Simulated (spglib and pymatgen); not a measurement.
# Be3Ni in I4/mmm

```cif
data_Be6Ni2
_chemical_formula_sum 'Be6 Ni2'
_space_group_name_H-M_alt 'I4/mmm'
_space_group_IT_number 139
_space_group_name_Hall '-I 4 2'
_cell_length_a 3.13914
_cell_length_b 3.13914
_cell_length_c 6.80903
_cell_angle_alpha 90.000
_cell_angle_beta 90.000
_cell_angle_gamma 90.000
loop_
_atom_site_label
_atom_site_type_symbol
_atom_site_symmetry_multiplicity
_atom_site_Wyckoff_symbol
_atom_site_fract_x
_atom_site_fract_y
_atom_site_fract_z
_atom_site_occupancy
Be1 Be 4 d 0.00000 0.50000 0.25000 1
Be2 Be 2 b 0.00000 0.00000 0.50000 1
Ni1 Ni 2 a 0.00000 0.00000 0.00000 1
```

### Question
Do the factor-group analysis of the Γ-point phonons.

### Answer
Point group 4/mmm, 4 atoms in the primitive cell, 12 modes. Γ = B1g + Eg + 3A2u + 3Eu. Acoustic: A2u + Eu. IR active: 2A2u + 2Eu. Raman active: B1g + Eg. Silent: none. (Labels as in phonopy's character tables, standard setting.)

The structure is the DFT-relaxed one (GGA, GGA+U or r2SCAN) of Materials Project entry mp-865168. By spglib and pymatgen, symprec 0.01 Å.
